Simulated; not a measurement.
Output of an unnamed-code run (abridged):

```
WARN the atoms were moved onto the symmetric positions of the space group found under crystal.symmetry.tolerance 1.0e-5 (fractional …
WARN basis.ecutwfc = 420 eV, the default
WARN dft: RAYON_NUM_THREADS=1 ignored (pool sized by the plan → 1); use --threads N
scf.n_bands auto-derived: 107 (N_el = 173.0; filled up to band 87; 106 by the electrons, moments and atoms)
Pseudopotentials: kind: paw
Pseudopotential: Zn, paw, valence charge 12
Pseudopotential: Co, paw, valence charge 17
Crystal: 14 atoms, lattice volume = 200.436 Å³
Basis set: ecut = 420 eV, 3897 PW (Γ), exchange–correlation on 90×90×72 points (8 copies of the dense FFT grid, shifted against one another)
Bands: 107, of which v1, the nominal top of the filled ones, is band 87 counted from 1 (86 counted from 0)
Symmetry: 4 space group operations
Space group: C2/m (ITA 12), of the structure as read, at distance tolerance 5.9e-5 Å
Magnetic group: BNS 12.58 (UNI 65), of the structure as read, at distance tolerance 5.9e-5 Å
k-points: 14 of 36
PAW frozen core: Zn, regenerated for the run's functional, and the local potential with it
PAW frozen core: Co, regenerated for the run's functional, and the local potential with it
Initial density: superposition of atomic densities (chi_scale 0.1, normalization cell)
Starting moments: Σ|m| = 3 μB on 1 of 14 sites
Initial wavefunctions: pseudopotential atomic-orbital guess
Eigensolver: davidson
Functional: x = pbesol(κ = 0.804, μ = 0.12345679012345678), c = pbesol(β = 0.046)
SCF iter   1: F=—  HF=-47747.034886 eV  |F-HF|=—  |Δ(HF+E_count)|=         —  Δρ=9.32e-2 (↑7.37e-2 ↓9.32e-2)  dr2=1.26e1  dr2_m=1.07e1  M=0.317 μB ∫|m|=0.805 μB  β_m=0.30  ethr=3.10e-3  ⟨swp⟩=6.7  Hψ=12550  notcnv=0  defer=41
Mixer restart at iter 1: flushing history
all-band conjugate gradients solve this SCF's bands
preconditioner: auto → Kerker (q_TF=auto, 2.662 Å⁻¹)
spin=Collinear: Kerker preconditioning applied to the charge; magnetization (m = ρ↑ − ρ↓) channel mixes plain (no charge-response kernel on spin).
SCF iter   2: F=—  HF=-47746.352879 eV  |F-HF|=—  |Δ(HF+E_count)|=   6.82e-1  Δρ=6.69e-2 (↑5.46e-2 ↓6.69e-2)  dr2=5.77e0  dr2_m=6.26e0  M=0.239 μB ∫|m|=0.630 μB  β_m=0.60  ethr=3.10e-3  ⟨swp⟩=2.0  Hψ=5853  notcnv=0  defer=166
   [... lines left out ...]
SCF iter  12: F=—  HF=-47745.631028 eV  |F-HF|=—  |Δ(HF+E_count)|=   2.62e-6  Δρ=1.68e-5 (↑1.39e-5 ↓1.68e-5)  dr2=1.43e-6  dr2_m=2.35e-8  M=-0.000 μB ∫|m|=0.000 μB  β_m=0.67  ethr=3.36e-9  ⟨swp⟩=2.0  Hψ=5290  notcnv=0  defer=152
SCF iter  13: F=—  HF=-47745.631027 eV  |F-HF|=—  |Δ(HF+E_count)|=   4.25e-7  Δρ=5.91e-6 (↑5.91e-6 ↓2.88e-6)  dr2=1.64e-7  dr2_m=1.28e-8  M=-0.000 μB ∫|m|=0.000 μB  β_m=0.84  ethr=8.25e-10  ⟨swp⟩=2.0  Hψ=5263  notcnv=0  defer=152
SCF iter  14: F=—  HF=-47745.631027 eV  |F-HF|=—  |Δ(HF+E_count)|=   2.11e-8  Δρ=2.96e-6 (↑2.45e-6 ↓2.96e-6)  dr2=4.34e-8  dr2_m=1.52e-9  M=-0.000 μB ∫|m|=0.000 μB  β_m=0.73  ethr=9.50e-11  ⟨swp⟩=2.0  Hψ=5263  notcnv=0  defer=152
SCF iter  15: F=-47745.631027 eV  HF=-47745.631027 eV  |F-HF|=3.33e-8  |Δ(HF+E_count)|=   2.62e-8  Δρ=2.41e-6 (↑2.17e-6 ↓2.41e-6)  dr2=3.91e-8  dr2_m=3.83e-11  M=-0.000 μB ∫|m|=0.000 μB  ethr=2.51e-11  ⟨swp⟩=9.2  Hψ=14920  notcnv=0
SCF 1 converged in 15 iterations: F = -47745.631027 eV  dr2 = 3.91e-8
WARN: the starting moments were not kept: the SCF closed with an absolute magnetisation of 1.1e-5 μB, where they sum to 3 μB in size (1 site) …
SCF converged after 15 iterations
Magnetization: -0.0000 μB (86.5000 up, 86.5000 down)
Absolute magnetization: 0.0000 μB (∫|ρ↑−ρ↓|, with the PAW one-centre terms)
Spin contamination: 0.0000 ħ² per cell (⟨S²⟩ above its minimum at these occupations)
Per-site moments (μB) at R_I (Å): [(7.585290714153495e-8, 1.05539803450445), (7.585290714849847e-8, 1.05539803450445), (7.585290723044741e-8, 1.05539803450445), (7.585290718458096e-8, 1.05539803450445), (-6.48831560988552e-6, 1.0295999915869873), [...]
Free energy (F): -47745.631027 eV
Harris-Foulkes:  -47745.631027 eV  (|F-HF|=3.33e-8)
Internal energy: -47745.425537 eV  (E = F + TS)
E sigma→0 (E₀):  -47745.528282 eV
Entropy (-TS):   -0.205490 eV (-14.678 meV/atom)
Fermi energy:    11.869452 eV
--- Per-component energies (eV) ---
  E_band       = 399.056817
  E_kinetic    = 2163.337746
  E_local      = -23457.798272  (includes V_loc(G=0)·N_el)
  E_nonlocal   = 8411.633890
  E_hartree    = 9876.407629
  E_xc         = -1932.000440
  E_vxc        = -900.247102  (∫ρ·V_xc dr)
  E_paw        = -24724.701246  (= ΣΔE_a)
  E_vpaw       = -5570.689300  (= ΣTr[D̂ρ^β])
  E_aug_tail   = -0.004694  (compensation charges beyond the density's cutoff)
  E_ewald      = -18092.854184
  E_core_change = 10.554033  (= ΣΔE_core)
  E_smearing   = -0.205490  (= −TS)
  E_closure    = 0.000000  (closes the sum)
   [... lines left out ...]
--- Stress (GPa, compression-positive) ---
       -4.936048       0.000000       0.352151
        0.000000      -4.649217       0.000000
        0.352151       0.000000      -3.830989
  P = ⅓ Tr σ = -4.4721 GPa (-44.721 kbar)
  The stress holds the Pulay correction. Without it, at fixed plane waves, as pw.x and ABINIT print it: P = -4.5800 GPa
--- Band table (eV; the first three rows and the last of 28) ---
  k-point 0 ↑: bands = ["-82.3816", "-45.8827", "-45.8164", "-45.7918", "1.1868", "3.4058", "3.4576", "3.4676", "3.5384", "3.5509", "3.5629", "3.5630", "3.6174", "3.6568", "3.7217", "3.7598", "3.7774", "3.7931", "3.8346", "3.8560", "3.8726", [...]
  k-point 1 ↑: bands = ["-82.3816", "-45.8827", "-45.8164", "-45.7918", "1.5821", "3.3802", "3.4201", "3.4640", "3.4782", "3.5378", "3.5564", "3.5977", "3.6310", "3.6491", "3.6765", "3.6908", "3.7111", "3.7700", "3.8157", "3.8600", "3.8842", [...]
  k-point 2 ↑: bands = ["-82.3816", "-45.8828", "-45.8164", "-45.7918", "2.5188", "2.8323", "3.3868", "3.4379", "3.5073", "3.5384", "3.5402", "3.5496", "3.5616", "3.5947", "3.6369", "3.7009", "3.7107", "3.7349", "3.7477", "3.8472", "3.8859", [...]
  k-point 13 ↓: bands = ["-82.3816", "-45.8828", "-45.8164", "-45.7918", "3.1229", "3.1382", "3.2923", "3.3646", "3.4592", "3.4763", "3.5332", "3.5696", "3.5901", "3.6197", "3.6341", "3.6828", "3.6834", "3.7269", "3.7647", "3.8340", "3.8717", [...]
```

The structure:

```
CELL_PARAMETERS angstrom
      5.42326    -3.76750     0.00000
      5.42326     3.76750     0.00000
     -0.92836     0.00000     4.90492
ATOMIC_POSITIONS crystal
  Zn 0.37550 0.78050 0.32200
  Zn 0.21950 0.62450 0.67800
  Zn 0.62450 0.21950 0.67800
  Zn 0.78050 0.37550 0.32200
  Co 0.00000 0.00000 0.50000
  Zn 0.35300 0.00000 0.80000
  Zn 0.00000 0.64700 0.20000
  Zn 0.64700 0.00000 0.20000
  Zn 0.00000 0.35300 0.80000
  Zn 0.21900 0.21900 0.36100
  Zn 0.78100 0.78100 0.63900
  Zn 0.61100 0.61100 0.93000
  Zn 0.38900 0.38900 0.07000
  Zn 0.00000 0.00000 0.00000
```
Moments meant for the start (each program seeds them in its own way; μB, in the order of the atoms Zn Zn Zn Zn Co Zn Zn Zn Zn Zn Zn Zn Zn Zn): 0.0 0.0 0.0 0.0 3.0 0.0 0.0 0.0 0.0 0.0 0.0 0.0 0.0 0.0.

What input produced this log?

Other spellings and defaults could give the same log, and not every line can be read from it. The input that was run (DFT, PBEsol, plane waves, default PAW files made with PBE):

Input for a build of the unnamed code from before 0.2:
```yaml
crystal:
  lattice:
    - [5.423262, -3.767500, 0.000000]
    - [5.423262, 3.767500, 0.000000]
    - [-0.928355, 0.000000, 4.904918]
  atoms:
    - { symbol: Zn, position_ang: [5.970361, 1.525837, 1.579384] }
    - { symbol: Zn, position_ang: [3.947808, 1.525838, 3.325534] }
    - { symbol: Zn, position_ang: [3.947808, -1.525837, 3.325534] }
    - { symbol: Zn, position_ang: [5.970361, -1.525838, 1.579384] }
    - { symbol: Co, position_ang: [-0.464178, 0.000000, 2.452459], spin: 3.0 }
    - { symbol: Zn, position_ang: [1.171727, -1.329927, 3.923934] }
    - { symbol: Zn, position_ang: [3.323180, 2.437572, 0.980984] }
    - { symbol: Zn, position_ang: [3.323180, -2.437572, 0.980984] }
    - { symbol: Zn, position_ang: [1.171727, 1.329927, 3.923934] }
    - { symbol: Zn, position_ang: [2.040253, -0.000000, 1.770675] }
    - { symbol: Zn, position_ang: [7.877916, -0.000000, 3.134243] }
    - { symbol: Zn, position_ang: [5.763856, -0.000000, 4.561574] }
    - { symbol: Zn, position_ang: [4.154313, 0.000000, 0.343344] }
    - { symbol: Zn, position_ang: [0.000000, 0.000000, 0.000000] }
kpoints:
  mp_grid: { grid: [3, 3, 4] }
hamiltonian:
  xc: pbesol
  pseudopotentials: { kind: paw }
magnetization:
  spin_polarized: true
scf:
  occupations: { method: fermi_dirac, width: 0.136 }
output:
  forces: true
  eigenvalues: true
  stress: true
```

The starting cell comes from a database of published, mostly measured structures (it also holds non-ambient and calculated ones), without a prior relaxation at this level. The starting moments vanished: the run ended non-magnetic, which need not be the lowest state. The program warned that a starting moment was not kept. With a pressure of about -4 GPa the cell is away from its equilibrium volume at this level. The unnamed code's pressure includes its estimate of the finite-basis (Pulay) stress.

The unnamed code is an electronic-structure program.
